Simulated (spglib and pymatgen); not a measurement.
Simulated powder pattern, Cu Kα, λ = 1.54184 Å (kinematic, ideal powder, no thermal factors, no anomalous dispersion; the 14 strongest lines at most, above 1 %, up to 2θ = 90°):

```tsv
2θ (°)	I/Imax (%)
19.38	40
19.56	13
22.47	16
31.86	99
32.10	100
37.67	17
45.86	62
56.78	22
56.93	41
57.37	20
66.60	18
67.14	18
75.86	17
76.24	17
```

### Question
Pick the candidate that matches the pattern.
A) Sr2CoOsO6, I4/m (No. 87), a = b = 5.5579 Å, c = 8.1792 Å, α = β = γ = 90.00°
B) NaSr2OsO6, Fm-3m (No. 225), a = b = c = 8.1858 Å, α = β = γ = 90.00°
C) Sr2CrOsO6, R-3, hexagonal axes (No. 148), a = b = 5.6168 Å, c = 13.6122 Å, α = β = 90.00°, γ = 120.00°

### Answer
C, Sr2CrOsO6, R-3, hexagonal axes (No. 148), a = b = 5.6168 Å, c = 13.6122 Å, α = β = 90.00°, γ = 120.00°

Other candidates: Sr2CoOsO6, DFT-relaxed, Materials Project mp-1079403; NaSr2OsO6, DFT-relaxed, Materials Project mp-1205676.

Coordinates from mp-1078354 of the Materials Project (computed, not measured). Worked out with spglib and pymatgen to 0.01 Å.
